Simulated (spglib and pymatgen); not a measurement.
An unreduced description of a crystal follows.

```xyz
20
Lattice="4.8945 5.8782 -8.9018 -9.7889 0.0000 0.0000 4.8945 5.8782 -2.9673" Properties=species:S:1:pos:R:3 pbc="T T T"
Ge     0.6043     6.2492    -8.3433
Ge     3.5637     6.2492    -5.3761
Ge    -2.8105     7.4519    -6.8597
Ge    -7.7049     1.5737    -0.9252
Ge    -4.2902     2.7763    -2.4088
Ge     2.0840     4.6066    -3.8924
Ge     2.0840    10.2971    -9.8270
Ge    -2.8105     4.4189    -3.8924
Ge     3.5637     8.6545    -8.3433
Ge     2.0840     4.6066    -6.8597
Ni     5.8822     8.9875    -8.3433
Ni    -1.7142     5.9162    -8.3433
Ni    -6.6087     3.1093    -2.4088
Ni    -3.9067     5.9162    -5.3761
Ni     2.0840     7.4519    -6.8597
Ni    -2.8105     1.5737    -0.9252
Pr    -0.4541     5.8864    -5.3761
Pr     4.6221     5.8864    -8.3433
Pr    -0.2724     3.1391    -2.4088
Pr    -0.4541     9.0173    -8.3433
```

**Question.** Find the space group, the conventional cell and the occupied Wyckoff positions.

**Answer.** Orthorhombic, point group mmm, Pearson symbol oI40; the primitive cell holds 20 atoms. Sites, in one of the equivalent choices of origin:

Space group Ibam (No. 72); a = 9.7889 Å, b = 11.7564 Å, c = 5.9345 Å, α = 90.00°, β = 90.00°, γ = 90.00°

```tsv
atom	site	symmetry	x	y	z
Pr	8j	..m	0.2593	0.1332	0.0000
Ni	4a	222	0.0000	0.0000	0.2500
Ni	8j	..m	0.1120	0.3694	0.0000
Ge	4b	222	0.0000	0.5000	0.2500
Ge	8g	.2.	0.0000	0.2420	0.2500
Ge	8j	..m	0.3488	0.3977	0.0000
```

The structure is the DFT-relaxed one (GGA, GGA+U or r2SCAN) of Materials Project entry mp-1188239. (spglib and pymatgen; tolerance 0.01 Å.)
